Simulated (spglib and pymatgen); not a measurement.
Space group I4/mmm (No. 139); a = 4.145 Å, b = 4.145 Å, c = 10.684 Å, α = 90.00°, β = 90.00°, γ = 90.00°

```
atom  site  symmetry       x       y       z
----  ----  --------  ------  ------  ------
Pr      2a     4/mmm  0.0000  0.0000  0.0000
Mn      4d      -4m2  0.0000  0.5000  0.2500
Si      4e       4mm  0.0000  0.0000  0.3847
```

### Question
List all atoms of the conventional cell.

### Answer
10 atoms, in fractional coordinates:

```csv
atom,x,y,z
Pr,0.0000,0.0000,0.0000
Pr,0.5000,0.5000,0.5000
Mn,0.0000,0.5000,0.2500
Mn,0.0000,0.5000,0.7500
Mn,0.5000,0.0000,0.2500
Mn,0.5000,0.0000,0.7500
Si,0.0000,0.0000,0.3847
Si,0.0000,0.0000,0.6153
Si,0.5000,0.5000,0.1153
Si,0.5000,0.5000,0.8847
```

Structure: Materials Project mp-5423, relaxed with DFT. Worked out with spglib and pymatgen to 0.01 Å.
